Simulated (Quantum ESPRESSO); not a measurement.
Field gradients of Cs₂LiBiF₆ from a PBE PAW density (pw.x of a modified build of Quantum ESPRESSO, JTH datasets) with the all-electron reconstruction of Petrilli and co-workers, 22.5 Ha, k-mesh 4×4×4 through Γ:

```yaml
crystal:
  lattice:
    - [0.00000, 4.54213, 4.54213]
    - [4.54213, 0.00000, 4.54213]
    - [4.54213, 4.54213, 0.00000]
  atoms:
    - { symbol: Cs, position: [0.75000, 0.75000, 0.75000] }
    - { symbol: Cs, position: [0.25000, 0.25000, 0.25000] }
    - { symbol: Li, position: [0.50000, 0.50000, 0.50000] }
    - { symbol: Bi, position: [0.00000, 0.00000, 0.00000] }
    - { symbol: F, position: [0.74695, 0.25305, 0.25305] }
    - { symbol: F, position: [0.25305, 0.74695, 0.74695] }
    - { symbol: F, position: [0.25305, 0.74695, 0.25305] }
    - { symbol: F, position: [0.74695, 0.25305, 0.74695] }
    - { symbol: F, position: [0.25305, 0.25305, 0.74695] }
    - { symbol: F, position: [0.74695, 0.74695, 0.25305] }
```
Geometry: a computed entry of the Materials Project; it was not checked against measured cells. It is Cs2LiBiF6 in Fm-3m; whether this form has been observed was not checked. Stability against distortions was not tested.

Vzz is the sum of three terms, each taken along its main axis: the smooth valence density, the ions (nucleus and frozen core) with the augmentation charges of all other spheres, and the all-electron minus smooth density in the atom's own sphere. The split hangs on the datasets.  Cores are frozen. Against all-electron runs on small test molecules, this scheme's |Vzz| missed by −6 to +4 % (−29 % in KF) on F.

```
site                         smooth valence density  ions and other spheres  own sphere  Vzz (a.u.)
---------------------------  ----------------------  ----------------------  ----------  ----------
F (atoms 5, 6, 7, 8, 9, 10)                  -0.037                   0.153           ?           ?
```

### Question
Fill in the missing entries.

### Answer

- F (atoms 5, 6, 7, 8, 9, 10), own sphere: 0.522
- F (atoms 5, 6, 7, 8, 9, 10), Vzz (a.u.): 0.638
